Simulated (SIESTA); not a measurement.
**How far to go with the cutoff of the real-space grid: CdS (P3m1, 4 atoms in the cell)**

```
CdS
1.0
    2.07621    -3.59610     0.00000
    2.07621     3.59610     0.00000
    0.00000     0.00000     6.74016
Cd S
2 2
Direct
  0.66667   0.33333   0.50742
  0.33333   0.66667   0.00000
  0.66667   0.33333   0.87700
  0.33333   0.66667   0.37700
```

Level of theory: GGA PBEsol, numerical atomic orbitals DZP, PseudoDojo PBEsol standard norm-conserving potentials (rewritten from UPF to PSML) in SIESTA.

Base settings: XC.functional = GGA; XC.authors = PBEsol; potentials = PseudoDojo PBEsol standard; PAO.BasisSize = DZP; PAO.EnergyShift = 0.01 Ry; MeshCutoff = 350 Ry; kgrid.MonkhorstPack = 3 3 2; OccupationFunction = FD; ElectronicTemperature = 20 meV; MaxSCFIterations = 150.

The second cell is the first with its lattice scaled by 0.98.

The mesh stays at the base's, so the ladder's end is converged at best in this setting alone.

Only quantities that move along the ladder and can be compared are tabulated; the gap is left out on so coarse a mesh.

The starting cell has typed, rounded lattice constants, without a prior relaxation at this level. Its lattice was rescaled by up to half a per cent. One atom was moved a little off its site on purpose. Values carry the incompleteness of an atom-centred basis. In the base run, with a pressure of about -4 GPa the cell is away from its equilibrium volume at this level.

```csv
MeshCutoff,free energy less the last step's (meV/atom),energy of the compressed cell less the first (meV/atom),pressure (GPa),largest difference of a force vector from the last step's (eV/Å)
122 Ry (123 Ry used),-10.91,-14.54,-3.61,0.047
140 Ry (140 Ry used),-5.79,-14.80,-3.62,0.052
175 Ry (177 Ry used),-4.79,-15.32,-3.57,0.028
210 Ry (219 Ry used),-3.08,-15.52,-3.67,0.006
245 Ry (249 Ry used),-1.92,-15.45,-3.72,0.007
315 Ry (315 Ry used),-1.08,-15.61,-3.63,0.007
385 Ry (389 Ry used),-0.36,-15.76,-3.69,0.007
473 Ry (492 Ry used),-0.39,-15.68,-3.67,0.010
525 Ry (534 Ry used),-0.23,-15.73,-3.68,0.003
612 Ry (623 Ry used),-0.15,-15.68,-3.68,0.005
700 Ry (710 Ry used),-0.06,-15.73,-3.68,0.004
840 Ry (875 Ry used),0.00,-15.73,-3.69,0.000
```

State of the free energy at the end of the ladder: still drifting one way, by 0.15 meV/atom over the last two steps, so the last step is no safe reference.

Coarsest MeshCutoff that holds the energy of the compressed cell less the first within 0.5 meV/atom of the last step, with all finer ones: 175 Ry (177 Ry used); the step before is off by 0.93 meV/atom.

Coarsest MeshCutoff that holds the pressure within 0.05 GPa of the last step, with all finer ones: 385 Ry (389 Ry used); the step before is off by 0.06 GPa.

The energy difference between the two cells stays within 1 meV/atom of the last step's from 140 Ry on, the total only from 385 Ry on: much of the error is common to both cells and cancels.

Left out of this page: 4 runs of the series outside the window shown, repeating another row's setting, or not comparable.
